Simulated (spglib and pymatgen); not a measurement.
Space group P4/mmm (No. 123); a = b = 4.3164 Å, c = 5.8143 Å, α = β = γ = 90.00°

```tsv
atom	site	symmetry	x	y	z
La	1a	4/mmm	0.0000	0.0000	0.0000
Mg	2e	mmm.	0.0000	0.5000	0.5000
Si	2h	4mm	0.5000	0.5000	0.1991
```

All Si atoms are moved by 0.15 Å along [010], the rest is kept.

**Question.** What space group results, and how do the sites split?

**Answer.** Orthorhombic, point group mm2 (order 4, from 16), Pearson symbol oP5. Geometry alone; nothing is said of energy. Sites in one of the equivalent settings:

Space group Pmm2 (No. 25); a = c = 4.316 Å, b = 5.814 Å, α = β = γ = 90.00°

```csv
atom,site,symmetry,x,y,z
La,1a,mm2,0.0000,0.0000,0.0000
Mg,1b,mm2,0.0000,0.5000,0.5000
Mg,1d,mm2,0.5000,0.5000,0.0000
Si,2h,m..,0.5000,0.1991,0.4652
```

Structure: Materials Project mp-1206521, relaxed with DFT. Analysis: spglib and pymatgen, 0.01 Å.
